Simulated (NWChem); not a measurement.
|  | SMILES | formula | geometry optimised at |
|---|---|---|---|
| A | OCB(C=O)F | C2H4BFO2 | B3LYP/6-31G* (spherical d) |
| B | OB(F)C(C)=O | C2H4BFO2 | B3LYP/6-31G* (spherical d) |
| C | O=CO[SiH2]Cl | CH3ClO2Si | B3LYP/6-31G* (spherical d) |
| D | O=C[Si@@H](O)Cl | CH3ClO2Si | B3LYP/6-31G* (spherical d) |

Task: Rank by dipole moment, lowest first, as NWChem gives it at BLYP/def2-TZVP. Flexible species stand in one conformer each, which need not be the lowest.

Result: A (1.17 D), B (1.56 D), C (2.02 D), D (2.71 D)
